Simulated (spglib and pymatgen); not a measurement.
An unreduced description of a crystal follows.

```xyz
8
Lattice="-3.4558 -4.4922 -0.2695 6.9859 -8.8075 -2.5021 11.0984 -1.5311 2.6675" Properties=species:S:1:pos:R:3 pbc="T T T"
K      4.0748    -6.8037    -0.7522
K      2.9148    -2.3837     0.1769
K      3.9944   -10.2462    -2.0704
K     12.5117    -9.7431    -0.2128
K      7.8961    -9.8153     0.4469
K      7.9764    -6.3727     1.7651
P      6.5251   -12.2407    -1.2763
P      5.4456    -4.3782     0.9710
```

### Question
Find the space group, the conventional cell and the occupied Wyckoff positions.

### Answer
Hexagonal, point group 6/mmm, Pearson symbol hP8; the primitive cell holds 8 atoms. Sites, in one of the equivalent choices of origin:

Space group P6₃/mmc (No. 194); a = b = 5.6740 Å, c = 10.0220 Å, α = β = 90.00°, γ = 120.00°

```tsv
atom	site	symmetry	x	y	z
K	4f	3m.	0.6667	0.3333	0.0811
K	2b	-6m2	0.0000	0.0000	0.2500
P	2c	-6m2	0.3333	0.6667	0.2500
```

The structure is the DFT-relaxed one (GGA, GGA+U or r2SCAN) of Materials Project entry mp-7897. By spglib and pymatgen, symprec 0.01 Å.
